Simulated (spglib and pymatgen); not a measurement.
The cell below is in an arbitrary setting: basis, origin, orientation and order of atoms are not standard.

```
CELL_PARAMETERS angstrom
      3.17918   -11.32854     3.70067
     -9.74107     0.60707   -10.63004
     -4.99844     5.66895   -11.22104
ATOMIC_POSITIONS crystal
  Dy 0.53097 0.17185 0.73304
  Dy 0.11817 0.69005 0.16004
  Dy 0.84897 0.40405 0.23574
  Dy 0.80017 0.45785 0.65734
  O  0.43957 0.93845 0.94834
  O  0.49467 0.29535 0.75474
  O  0.80137 0.76755 0.87614
  O  0.33767 0.59125 0.52784
  O  0.93027 0.98105 0.37644
  O  0.71887 0.88085 0.51664
  O  0.10927 0.60595 0.57634
  O  0.53257 0.66355 0.72944
  O  0.95477 0.96635 0.92484
  O  0.15447 0.56655 0.13834
  O  0.11657 0.19835 0.16364
  O  0.67797 0.51465 0.68174
  O  0.27697 0.04145 0.06694
  O  0.53987 0.25595 0.31674
  O  0.84777 0.09435 0.01694
  O  0.69437 0.89555 0.96824
  O  0.91057 0.39205 0.63564
  O  0.50447 0.51615 0.35664
  O  0.31147 0.27065 0.36524
  O  0.20957 0.92345 0.94474
  O  0.82387 0.76345 0.39034
  O  0.14467 0.34575 0.53644
  O  0.82527 0.09845 0.50274
  O  0.37217 0.82045 0.82614
  O  0.97117 0.34725 0.21134
  O  0.73857 0.46985 0.25744
  Te 0.38147 0.02795 0.54534
  Te 0.02927 0.79155 0.48774
  Te 0.97217 0.57565 0.92294
  Te 0.61987 0.07035 0.40534
  Te 0.26767 0.83395 0.34774
  Te 0.28107 0.85195 0.87454
  Te 0.94557 0.58385 0.39894
  Te 0.36807 0.00995 0.01854
  Te 0.67697 0.28625 0.97014
  Te 0.70357 0.27805 0.49414
```

Task: Find the space group, the conventional cell and the occupied Wyckoff positions.

Result: Triclinic, point group -1, Pearson symbol aP40; the primitive cell holds 40 atoms. Sites, in one of the equivalent choices of origin:

Space group P-1 (No. 2); a = 6.962 Å, b = 8.643 Å, c = 10.569 Å, α = 88.95°, β = 86.87°, γ = 74.94°

| atom | site | symmetry | x | y | z |
|---|---|---|---|---|---|
| Dy | 2i | 1 | 0.5527 | 0.5274 | 0.1790 |
| Dy | 2i | 1 | 0.0025 | 0.2623 | 0.7621 |
| Te | 2i | 1 | 0.2739 | 0.3947 | 0.4843 |
| Te | 2i | 1 | 0.7077 | 0.1211 | 0.0265 |
| Te | 2i | 1 | 0.5653 | 0.0982 | 0.6971 |
| Te | 2i | 1 | 0.1225 | 0.3490 | 0.1075 |
| Te | 2i | 1 | 0.8461 | 0.1958 | 0.3611 |
| O | 2i | 1 | 0.3442 | 0.9800 | 0.1257 |
| O | 2i | 1 | 0.8775 | 0.5093 | 0.1057 |
| O | 2i | 1 | 0.4597 | 0.1952 | 0.5201 |
| O | 2i | 1 | 0.3344 | 0.5137 | 0.6165 |
| O | 2i | 1 | 0.6734 | 0.2584 | 0.2285 |
| O | 2i | 1 | 0.2349 | 0.4953 | 0.1846 |
| O | 2i | 1 | 0.3318 | 0.2237 | 0.7770 |
| O | 2i | 1 | 0.0629 | 0.8189 | 0.0345 |
| O | 2i | 1 | 0.3134 | 0.7338 | 0.2894 |
| O | 2i | 1 | 0.5345 | 0.3274 | 0.0025 |
| O | 2i | 1 | 0.0629 | 0.2691 | 0.2785 |
| O | 2i | 1 | 0.0594 | 0.0155 | 0.6925 |
| O | 2i | 1 | 0.0471 | 0.3498 | 0.5642 |

Coordinates from mp-555940 of the Materials Project (computed, not measured). (spglib and pymatgen; tolerance 0.01 Å.)
